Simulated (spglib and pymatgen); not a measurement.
Space group Pnma (No. 62); a = 6.902 Å, b = 4.303 Å, c = 7.193 Å, α = 90.00°, β = 90.00°, γ = 90.00°

| atom | site | symmetry | x | y | z |
|---|---|---|---|---|---|
| Y | 4c | .m. | 0.4831 | 0.2500 | 0.1986 |
| Ga | 4c | .m. | 0.1819 | 0.7500 | 0.0822 |
| Ni | 4c | .m. | 0.2014 | 0.2500 | 0.9103 |

In the conventional cell, repeated periodically, the Ni atom at (0.2014, 0.2500, 0.9103) of the first cell is replaced by Sc; no atom relaxes.

Task: What space group results, and how do the sites split?

Result: Monoclinic, point group m (order 2, from 8), Pearson symbol mP12. (No energy is implied.) Sites in one of the equivalent settings:

Space group Pm (No. 6); a = 6.902 Å, b = 4.303 Å, c = 7.193 Å, α = β = γ = 90.00°

```json
[
 {"atom": "Y", "site": "1b", "symmetry": "m", "x": "0.0169", "y": "0.5000", "z": "0.6986"},
 {"atom": "Y", "site": "1a", "symmetry": "m", "x": "0.9831", "y": "0.0000", "z": "0.3014"},
 {"atom": "Y", "site": "1a", "symmetry": "m", "x": "0.4831", "y": "0.0000", "z": "0.1986"},
 {"atom": "Y", "site": "1b", "symmetry": "m", "x": "0.5169", "y": "0.5000", "z": "0.8014"},
 {"atom": "Ga", "site": "1b", "symmetry": "m", "x": "0.1819", "y": "0.5000", "z": "0.0822"},
 {"atom": "Ga", "site": "1a", "symmetry": "m", "x": "0.8181", "y": "0.0000", "z": "0.9178"},
 {"atom": "Ga", "site": "1a", "symmetry": "m", "x": "0.3181", "y": "0.0000", "z": "0.5822"},
 {"atom": "Ga", "site": "1b", "symmetry": "m", "x": "0.6819", "y": "0.5000", "z": "0.4178"},
 {"atom": "Ni", "site": "1b", "symmetry": "m", "x": "0.7986", "y": "0.5000", "z": "0.0897"},
 {"atom": "Sc", "site": "1a", "symmetry": "m", "x": "0.2014", "y": "0.0000", "z": "0.9103"},
 {"atom": "Ni", "site": "1a", "symmetry": "m", "x": "0.7014", "y": "0.0000", "z": "0.5897"},
 {"atom": "Ni", "site": "1b", "symmetry": "m", "x": "0.2986", "y": "0.5000", "z": "0.4103"}
]
```

Coordinates from mp-1102603 of the Materials Project (computed, not measured). (spglib and pymatgen; tolerance 0.01 Å.)
